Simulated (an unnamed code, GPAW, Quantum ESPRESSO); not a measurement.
# The valence band of BH5CN2 as photoemission sees it

Aim: the valence spectrum of BH5CN2 from He I to hard X-rays, and which orbitals make each feature.

Calculated with the unnamed code, Quantum ESPRESSO 7.5 and GPAW 26.7.0; DFT, PBE, plane-wave PAW, default files, scalar-relativistic, in the first sound run; inputs show where later runs differ.

## 1. Starting point

It takes space group Pna2_1 (No. 33, orthorhombic). Conventional cell: a = 7.980 Å, b = 6.543 Å, c = 7.061 Å, α = 90.00°, β = 90.00°, γ = 90.00°. Nearest to N lie 1 C at 1.17 Å. N has 3 H at 1.03 Å and 1 B at 1.59 Å nearest. Nearest to C lie 1 N at 1.17 Å and 1 B at 1.57 Å. Nearest to B lie 2 H at 1.21 to 1.22 Å and 1 C at 1.57 Å and 1 N at 1.59 Å. Nearest to H lie 1 B at 1.21 Å. H has 1 B at 1.22 Å nearest. Farther neighbours and most contacts between anions are not listed.

## 2. Self-consistent run, DOS and bands

First the ground state, then the DOS by atom and shell, which the cross sections turn into spectra. The DOS is taken on a denser mesh than the density.

File input.yaml:

```yaml
crystal:
  lattice:
    - [7.979704, 0.0, 0.0]
    - [0.0, 6.542905, 0.0]
    - [0.0, 0.0, 7.060796]
  atoms:
    - { symbol: "N", position: [0.960579, 0.649186, 0.620812] }
    - { symbol: "N", position: [0.039421, 0.350814, 0.120812] }
    - { symbol: "N", position: [0.539421, 0.149186, 0.120812] }
    - { symbol: "N", position: [0.460579, 0.850814, 0.620812] }
    - { symbol: "N", position: [0.337767, 0.456378, 0.825384] }
    - { symbol: "N", position: [0.662233, 0.543622, 0.325384] }
    - { symbol: "N", position: [0.162233, 0.956378, 0.325384] }
    - { symbol: "N", position: [0.837767, 0.043622, 0.825384] }
    - { symbol: C, position: [0.071631, 0.533923, 0.63717] }
    - { symbol: C, position: [0.928369, 0.466077, 0.13717] }
    - { symbol: C, position: [0.428369, 0.033923, 0.13717] }
    - { symbol: C, position: [0.571631, 0.966077, 0.63717] }
    - { symbol: B, position: [0.221493, 0.378734, 0.65665] }
    - { symbol: B, position: [0.778507, 0.621266, 0.15665] }
    - { symbol: B, position: [0.278507, 0.878734, 0.15665] }
    - { symbol: B, position: [0.721493, 0.121266, 0.65665] }
    - { symbol: H, position: [0.302124, 0.381924, 0.511096] }
    - { symbol: H, position: [0.697876, 0.618076, 0.011096] }
    - { symbol: H, position: [0.197876, 0.881924, 0.011096] }
    - { symbol: H, position: [0.802124, 0.118076, 0.511096] }
    - { symbol: H, position: [0.167001, 0.208492, 0.687551] }
    - { symbol: H, position: [0.832999, 0.791508, 0.187551] }
    - { symbol: H, position: [0.332999, 0.708492, 0.187551] }
    - { symbol: H, position: [0.667001, 0.291508, 0.687551] }
    - { symbol: H, position: [0.27526, 0.45922, 0.952814] }
    - { symbol: H, position: [0.72474, 0.54078, 0.452814] }
    - { symbol: H, position: [0.22474, 0.95922, 0.452814] }
    - { symbol: H, position: [0.77526, 0.04078, 0.952814] }
    - { symbol: H, position: [0.44153, 0.365232, 0.843211] }
    - { symbol: H, position: [0.55847, 0.634768, 0.343211] }
    - { symbol: H, position: [0.05847, 0.865232, 0.343211] }
    - { symbol: H, position: [0.94153, 0.134768, 0.843211] }
    - { symbol: H, position: [0.377456, 0.602593, 0.793311] }
    - { symbol: H, position: [0.622544, 0.397407, 0.293311] }
    - { symbol: H, position: [0.122544, 0.102593, 0.293311] }
    - { symbol: H, position: [0.877456, 0.897407, 0.793311] }
kpoints:
  mp_grid: { grid: [4, 4, 4] }
  band_path:
    path:
      - [0.0, 0.0, 0.0]
      - [0.5, 0.0, 0.0]
      - [0.5, 0.5, 0.0]
      - [0.0, 0.5, 0.0]
      - [0.0, 0.0, 0.0]
      - [0.0, 0.0, 0.5]
      - [0.5, 0.0, 0.5]
      - [0.5, 0.5, 0.5]
      - [0.0, 0.5, 0.5]
      - [0.0, 0.0, 0.5]
    npoints: 6
scf:
  occupations: { method: fermi_dirac, width: 0.02 }
  n_extra_bands: 40
hamiltonian:
  xc: pbe
  pseudopotentials: { kind: paw }
output:
  forces: true
  stress: true
  dos:
    projected:
      site_lists:
        "N": [0, 1, 2, 3, 4, 5, 6, 7]
        C: [8, 9, 10, 11]
        B: [12, 13, 14, 15]
        H: [16, 17, 18, 19, 20, 21, 22, 23, 24, 25, 26, 27, 28, 29, 30, 31, 32, 33, 34, 35]
    de: 0.05
    e_range: [-36, 12]
    nscf_kmesh: { grid: [6, 6, 6] }
  fatbands: true
  write_density: true
  write_potential: true
  elf: true
  volumetric_format: npy
```

Command:

```sh
$ dft run input.yaml --threads 4 --pin off --max-ram 12288MiB --backend cpu --events-out ev --progress --plain --runs-dir out
```

Numbers of over 12 decimals in the logs are rounded to 6 here.

What it wrote:

```text
scf.n_extra_bands = 40 over 44 filled bands (N_el = 88.0): the run solves 84 bands
Engine: dft, aarch64-unknown-linux-gnu
Pseudopotentials: kind: paw
Pseudopotential: N, paw, valence charge 5, recommended cutoff 420 eV (normal), N.paw
Pseudopotential: C, paw, valence charge 4, recommended cutoff 420 eV (normal), C.paw
Pseudopotential: B, paw, valence charge 3, recommended cutoff 420 eV (normal), B.paw
Pseudopotential: H, paw, valence charge 1, recommended cutoff 420 eV (normal), H.paw
Functional definition: PBE
  parameter kappa = 0.804
  parameter beta = 0.066725
  exchange = pbe_x(kappa = kappa, mu = beta*pi^2/3)
  correlation = pbe_c(beta = beta)
Crystal: 36 atoms, lattice volume = 368.647 Å³
Basis set: ecut = 420 eV, 7193 PW (Γ), exchange–correlation on 108×90×96 points (8 copies of the dense FFT grid, shifted against one another)
Bands: 84, of which v1, the nominal top of the filled ones, is band 44 counted from 1 (43 counted from 0)
Symmetry: 4 space group operations
Space group: Pna21 (ITA 33), of the structure as read, at distance tolerance 7.2e-5 Å
k-points: 27 of 64 (time reversal used)
Non-local potential: N, projectors of the file, l = 0: 2, l = 1: 2, l = 2: 1
Non-local potential: C, projectors of the file, l = 0: 2, l = 1: 2, l = 2: 1
Non-local potential: B, projectors of the file, l = 0: 2, l = 1: 2, l = 2: 1
Non-local potential: H, projectors of the file, l = 0: 2, l = 1: 1
PAW form: soft (Blöchl's): semilocal exchange-correlation on the pseudo side does not see the compensation charge
PAW one-centre angular grid: N, 110 points (default); XC on 64 Gauss nodes
PAW one-centre angular grid: C, 110 points (default); XC on 64 Gauss nodes
PAW one-centre angular grid: B, 110 points (default); XC on 64 Gauss nodes
PAW one-centre angular grid: H, 110 points (default); XC on 64 Gauss nodes
Initial density: superposition of atomic densities (neutral atoms: chi_scale 0, normalization atom), corrected by the library's trained network
Initial wavefunctions: pseudopotential atomic-orbital guess
Functional: x = pbe(κ = 0.804, μ = 0.219515), c = pbe(β = 0.066725)
SCF iter   1: F=—  HF=-5024.292832 eV  |F-HF|=—  |Δ(HF+E_count)|=         —  Δρ=5.29e-3  dr2=1.21e-1  ethr=1.77e-3  ⟨swp⟩=6.1  Hψ=10674  notcnv=0  defer=258
preconditioner: auto → Resta (q_TF=auto, 2.149 Å⁻¹)  ε∞=2.4  [insulator: Δε(μ)=5.439 eV  Ē_g=15.506 eV  σ=0.020 eV  W_gap=1.00  n_scr=64 (ndim 8)  ℏωp=18.1 eV  f_vac=0.109  D(μ)=0.00/eV (n_scr^D=0)  ε∞_Penn≈2.4]
SCF iter   2: F=—  HF=-5024.289428 eV  |F-HF|=—  |Δ(HF+E_count)|=   3.40e-3  Δρ=3.13e-3  dr2=3.50e-2  ethr=1.38e-4  ⟨swp⟩=2.0  Hψ=3920  notcnv=0  defer=859
SCF iter   3: F=—  HF=-5024.284660 eV  |F-HF|=—  |Δ(HF+E_count)|=   4.77e-3  Δρ=1.05e-3  dr2=3.43e-3  ethr=3.97e-5  ⟨swp⟩=2.0  Hψ=2710  notcnv=0  defer=859
SCF iter   4: F=—  HF=-5024.286321 eV  |F-HF|=—  |Δ(HF+E_count)|=   1.66e-3  Δρ=2.14e-4  dr2=1.33e-4  ethr=3.90e-6  ⟨swp⟩=2.7  Hψ=2577  notcnv=0  defer=859
SCF iter   5: F=—  HF=-5024.286472 eV  |F-HF|=—  |Δ(HF+E_count)|=   1.51e-4  Δρ=7.21e-5  dr2=1.90e-5  ethr=1.51e-7  ⟨swp⟩=2.0  Hψ=2589  notcnv=0  defer=859
SCF iter   6: F=—  HF=-5024.286609 eV  |F-HF|=—  |Δ(HF+E_count)|=   1.37e-4  Δρ=1.77e-5  dr2=1.12e-6  ethr=2.16e-8  ⟨swp⟩=2.0  Hψ=2508  notcnv=0  defer=859
SCF iter   7: F=-5024.286610 eV  HF=-5024.286610 eV  |F-HF|=1.53e-7  |Δ(HF+E_count)|=   1.21e-6  Δρ=6.23e-6  dr2=9.68e-8  ethr=1.14e-10  ⟨swp⟩=16.1  Hψ=18609  notcnv=0
SCF 1 converged in 7 iterations: F = -5024.286610 eV  dr2 = 9.68e-8
  greatest PAW one-centre occupation: 0.835 electrons in one spin orbital (limit 2), on the N atom at site 3 (counted from 0), in its partial waves of l = 0
NSCF: frozen V_eff on 55 k-points
NSCF: frozen V_eff on 64 k-points
SCF converged after 7 iterations
Free energy (F): -5024.286610 eV
Harris-Foulkes:  -5024.286610 eV  (|F-HF|=1.53e-7)
Internal energy: -5024.286610 eV  (E = F + TS)
E sigma→0 (E₀):  -5024.286610 eV
Fermi energy:    0.912718 eV
--- Per-component energies (eV) ---
  E_band       = -663.000962
  E_kinetic    = 1859.256202
  E_local      = -4666.920308  (includes V_loc(G=0)·N_el)
  E_nonlocal   = 564.933679
  E_hartree    = 1499.358417
  E_xc         = -965.864654
  E_vxc        = -1211.042207  (∫ρ·V_xc dr)
  E_paw        = -1744.103140  (= ΣΔE_a)
  E_vpaw       = -207.913744  (= ΣTr[D̂ρ^β])
  E_aug_tail   = -0.024555  (compensation charges beyond the density's cutoff)
  E_ewald      = -1570.922251
  E_smearing   = -0.000000  (= −TS)
  E_closure    = -0.000000  (closes the sum)
  Σ components = -5024.286610   (vs F -5024.286610, Δ=0.00e0)
--- Forces (eV/Å), atoms counted from 1 ---
  atom   1  N      0.17897136    -0.15387971     0.04470835
  atom   2  N     -0.17897136     0.15387971     0.04470835
  atom   3  N     -0.17897136    -0.15387971     0.04470835
  atom   4  N      0.17897136     0.15387971     0.04470835
  atom   5  N     -0.10345097    -0.04527650    -0.06548060
  atom   6  N      0.10345097     0.04527650    -0.06548060
  atom   7  N      0.10345097    -0.04527650    -0.06548060
  atom   8  N     -0.10345097     0.04527650    -0.06548060
  atom   9  C     -0.26623217     0.19755174    -0.04177847
  atom  10  C      0.26623217    -0.19755174    -0.04177847
  atom  11  C      0.26623217     0.19755174    -0.04177847
  atom  12  C     -0.26623217    -0.19755174    -0.04177847
  atom  13  B     -0.05255075     0.04999849    -0.07445496
  atom  14  B      0.05255075    -0.04999849    -0.07445496
  atom  15  B      0.05255075     0.04999849    -0.07445496
  atom  16  B     -0.05255075    -0.04999849    -0.07445496
  atom  17  H      0.00929019    -0.03517254    -0.01782942
  atom  18  H     -0.00929019     0.03517254    -0.01782942
  atom  19  H     -0.00929019    -0.03517254    -0.01782942
  atom  20  H      0.00929019     0.03517254    -0.01782942
  atom  21  H      0.05752788     0.02230237     0.10825379
  atom  22  H     -0.05752788    -0.02230237     0.10825379
  atom  23  H     -0.05752788     0.02230237     0.10825379
  atom  24  H      0.05752788    -0.02230237     0.10825379
  atom  25  H     -0.02543681    -0.00115505    -0.00266145
  atom  26  H      0.02543681     0.00115505    -0.00266145
  atom  27  H      0.02543681    -0.00115505    -0.00266145
  atom  28  H     -0.02543681     0.00115505    -0.00266145
  atom  29  H     -0.02514592     0.04364449    -0.00883789
  atom  30  H      0.02514592    -0.04364449    -0.00883789
  atom  31  H      0.02514592     0.04364449    -0.00883789
  atom  32  H     -0.02514592    -0.04364449    -0.00883789
  atom  33  H      0.12844367    -0.00432737     0.05814144
  atom  34  H     -0.12844367     0.00432737     0.05814144
  atom  35  H     -0.12844367    -0.00432737     0.05814144
  atom  36  H      0.12844367     0.00432737     0.05814144
  max |Σ_I F_I| component: 2.43e-4 eV/Å
--- Stress (GPa, compression-positive) ---
       -0.131389       0.000000       0.000000
        0.000000      -0.350345       0.000000
        0.000000       0.000000       0.235791
  P = ⅓ Tr σ = -0.0820 GPa (-0.820 kbar)
--- Band table (eV; the first three rows and the last of 27) ---
  k-point 0: bands = [... 40 lower, -2.4359, -1.9665, -1.9567, -1.8576, 3.6281, 3.9109, 4.2446, 4.4712, ... 36 higher]
  k-point 1: bands = [... 40 lower, -2.3961, -2.0511, -1.9356, -1.8663, 3.7686, 4.0098, 4.2448, 4.3643, ... 36 higher]
  k-point 2: bands = [... 40 lower, -2.2419, -2.2419, -1.8946, -1.8946, 4.0878, 4.0878, 4.1980, 4.1980, ... 36 higher]
  k-point 26: bands = [... 40 lower, -2.1092, -2.1092, -1.9867, -1.9867, 4.0704, 4.0704, 4.1288, 4.1288, ... 36 higher]
```

Wall time 2.7 min (4 threads of Arm Neoverse V1, shared host); peak memory 1.9 GiB.

This step gave:

* free energy: -5024.2866 eV
* Fermi energy: 0.9127 eV
* symmetry operations: 4
* pressure: -0.08198 GPa
* gap on the k-mesh: 5.466 eV
* zero of energy: valence-band maximum
* share of occupied states in no projected shell: 0.0101 of the occupied states in the window
* gap on the path: 5.466 eV
* least direct gap on the path: 5.486 eV
* valence top on path: 0 eV

Electronic bands along the path, in eV, zero at the valence-band maximum; v1 is the highest filled band, c1 the lowest empty one:

```
  point     v4     v3     v2     v1    c1    c2    c3    c4
      Γ  -0.60  -0.13  -0.12  -0.02  5.47  5.75  6.08  6.31
halfway  -0.56  -0.24  -0.10   0.00  5.61  5.83  6.15  6.27
      X  -0.44  -0.44  -0.04  -0.04  5.90  5.90  6.17  6.17
halfway  -0.40  -0.40  -0.05  -0.05  5.84  5.84  6.21  6.21
      S  -0.35  -0.35  -0.07  -0.07  5.83  5.83  6.19  6.19
halfway  -0.33  -0.33  -0.09  -0.09  5.72  5.72  6.29  6.29
      Y  -0.31  -0.31  -0.10  -0.10  5.65  5.65  6.35  6.35
halfway  -0.51  -0.13  -0.11  -0.10  5.54  5.71  6.17  6.37
      Γ  -0.60  -0.13  -0.12  -0.02  5.47  5.75  6.08  6.31
halfway  -0.56  -0.21  -0.10  -0.03  5.61  5.85  6.08  6.20
      Z  -0.40  -0.40  -0.06  -0.06  5.92  5.92  6.04  6.04
halfway  -0.36  -0.36  -0.11  -0.11  5.95  5.95  6.04  6.04
      U  -0.24  -0.24  -0.24  -0.24  6.01  6.01  6.01  6.01
halfway  -0.27  -0.27  -0.18  -0.18  5.95  5.95  6.00  6.00
      R  -0.27  -0.27  -0.15  -0.15  5.91  5.91  5.97  5.97
halfway  -0.28  -0.28  -0.14  -0.14  5.86  5.86  6.08  6.08
      T  -0.28  -0.28  -0.13  -0.13  5.85  5.85  6.17  6.17
halfway  -0.35  -0.35  -0.09  -0.09  5.87  5.87  6.13  6.13
      Z  -0.40  -0.40  -0.06  -0.06  5.92  5.92  6.04  6.04
```

Of the projections kept (N s, N p, C s, C p, B s, B p, H s, not projected), the largest for each band there; the rest of the weight can lie on other orbitals:

```
point        v4        v3        v2        v1        c1        c2        c3        c4
    Γ  N p 0.35  H s 0.38  H s 0.35  H s 0.36  C p 0.32  C p 0.29  C p 0.41  C p 0.40
    X  H s 0.33  H s 0.33  H s 0.38  H s 0.38  C p 0.40  C p 0.40  N p 0.33  N p 0.33
    S  H s 0.33  H s 0.33  H s 0.37  H s 0.37  C p 0.38  C p 0.38  C p 0.36  C p 0.36
    Y  H s 0.35  H s 0.35  H s 0.36  H s 0.36  C p 0.33  C p 0.33  C p 0.43  C p 0.43
    Γ  N p 0.35  H s 0.38  H s 0.35  H s 0.36  C p 0.32  C p 0.29  C p 0.41  C p 0.40
    Z  H s 0.36  H s 0.36  H s 0.35  H s 0.35  C p 0.37  C p 0.37  C p 0.34  C p 0.34
```

The DOS has structure finer than the step of the table below, so its rows give means over 2 eV, whole bins alone (the curve runs from -17.9 to 12.7 eV). Peaks (eV: height): total -16.3: 63.5, -15.3: 80, -7.4: 39.7, -6.3: 53.7; N 2p -6.3: 33.5, -4.0: 16.6, -2.4: 11.1, -1.5: 13.0; H 1s -16.3: 19.1, -6.3: 15.3, -2.4: 5.53, -0.1: 10.7; C 2p -15.3: 12.9, -7.4: 8.66, -1.8: 9.19, 6.5: 11.3; B 2p -4.0: 6.37, -2.4: 4.98, -1.8: 4.01, -0.1: 9.32.

DOS against E, zero at the valence-band maximum; means over each step; 7 of 8 lines; values in states/eV/cell:

```
E (eV)  total   N 2p   H 1s    C 2p   B 2p    B 2s     N 2s
   -16   8.00  0.424   1.22   0.651  0.270   0.154     4.18
   -14      0      0      0       0      0       0        0
   -12      0      0      0       0      0       0        0
   -10      0      0      0       0      0       0        0
    -8   4.00  0.868  0.555   0.850  0.167   0.924    0.123
    -6   8.00   5.05   2.28  0.0776  0.259   0.156  0.00669
    -4   4.00   1.95  0.205   0.331  0.786  0.0229    0.270
    -2   13.9   5.69   1.76    3.07   2.00   0.202    0.864
     0   6.07   1.95   1.78   0.630   1.56  0.0388   0.0442
     2      0      0      0       0      0       0        0
     4      0      0      0       0      0       0        0
     6   8.00   2.63  0.979    3.12  0.374  0.0267    0.296
     8   6.09  0.560   1.86   0.483  0.454   0.215    0.514
    10   11.1   1.10   2.91   0.372   1.04   0.162    0.229
```

Simulated valence spectra by photon energy, shown to 13 eV, since a deeper line would dwarf them at some energies; the 100 % can be that line's tail at the edge; this run's widths, added to any smearing of the DOS itself: Gaussian 0.6 eV, Lorentzian 0.1 eV plus 0.05 an eV of depth. Table of intensity by binding energy, zero at the valence-band maximum; values in % of the maximum within 13 eV:

```
binding energy (eV)  21.2 eV  60 eV  1486.7 eV  2150 eV  9251.7 eV
               -1.0     1.67   1.48       1.46     1.45       1.43
               -0.5     6.40   4.71       2.51     2.36       2.09
                0.0     44.4   29.9       8.83     7.46       5.10
                0.5     53.5   40.8       18.1     16.5       13.7
                1.0     70.0   65.8       48.4     46.9       44.2
                1.5     93.4   94.6       95.9     95.9       95.8
                2.0     88.3   85.0       81.6     81.2       80.5
                2.5     58.6   57.6       87.2     88.9       91.1
                3.0     20.0   20.5       35.0     35.7       36.7
                3.5     22.7   26.1       41.8     42.5       42.9
                4.0     42.9   50.4       81.8     83.0       83.8
                4.5     14.9   17.1       25.7     26.0       26.1
                5.0     8.36   8.79       8.37     8.21       7.78
                5.5     21.7   21.6       10.8     9.74       7.78
                6.0     74.9   73.7       26.5     22.4       14.9
                6.5     65.2   64.2       27.3     23.9       17.6
                7.0     29.1   30.7       42.5     42.1       39.9
                7.5     35.0   38.7       80.1     80.6       78.3
                8.0     15.0   16.6       34.4     34.7       33.8
                8.5     4.59   5.18       10.4     10.5       10.4
                9.0     2.29   2.71       5.86     5.97       6.01
                9.5     1.45   1.86       4.66     4.79       4.92
               10.0     1.03   1.46       4.39     4.55       4.76
               10.5    0.775   1.27       4.59     4.79       5.06
               11.0    0.610   1.21       5.14     5.39       5.75
               11.5        -   1.23       6.08     6.39       6.86
               12.0        -   1.36       7.56     7.96       8.59
               12.5        -   1.63       9.91     10.5       11.3
```

Maxima picked by a test of local sharpness, so broad peaks and shoulders can be missing; peaks within 0.45 eV of a curve's cut are left out. Valence peaks, by row:

```
photon energy (eV)  binding energy (eV)  height (% of the maximum within 13 eV)  main shell  its share (%)
              21.2                7.444                                   35.62        N 2p          36.72
              21.2                6.194                                   87.04        N 2p          68.03
              21.2                3.944                                   44.14        N 2p          63.36
              21.2                1.694                                     100        N 2p          50.99
              21.2               0.2437                                   57.83        H 1s          34.98
                60                15.39                                   35.15        N 2s          55.19
                60                7.444                                   39.33        N 2p          42.08
                60                6.194                                   85.54        N 2p          87.49
                60                3.944                                   51.84        N 2p          68.21
                60                1.694                                     100        N 2p          64.45
              1487                16.24                                   246.2        N 2s          93.37
              1487                15.39                                   251.5        N 2s          81.07
              1487                7.494                                   80.76        C 2s          39.16
              1487                6.244                                   30.42        N 2p          48.41
              1487                3.944                                   84.13        N 2s          49.95
              1487                2.394                                   89.77        N 2s          73.09
              1487                1.594                                     100        N 2s          76.39
              2150                16.24                                   261.2        N 2s          93.69
              2150                15.39                                   265.7        N 2s          81.71
              2150                7.494                                    81.3        C 2s          40.15
              2150                6.244                                    25.7        N 2p          38.87
              2150                3.944                                   85.41        N 2s           52.4
              2150                2.394                                   91.16        N 2s          76.63
              2150                1.594                                     100        N 2s          81.34
              9252                16.24                                   286.2        N 2s           94.4
              9252                15.39                                   288.1        N 2s          83.22
              9252                7.494                                   79.03        C 2s          41.78
              9252                3.944                                   86.23        N 2s           57.3
              9252                2.444                                   93.14        N 2s          82.74
              9252                1.594                                     100        N 2s           89.8
```

[end of part 1 of 8]

[Logs are printed without paths, hosts, clocks, repeated set-up lines and the standing remarks that a program may print on its own settings, such as how far it seeks lower states.]

[Hosts, paths, dates, database ids (printed as entryN), source tags and the programs' standing remarks are cut or masked in the printed files.]

[Maps of the electrostatic potential energy from the unnamed code leave out the sawtooth potential of an applied field or a dipole correction, so their vacuum need not be flat; work functions include it.]

[Peak lists hold at most the 14 tallest peaks of each spectrum; further lines can be left out.]
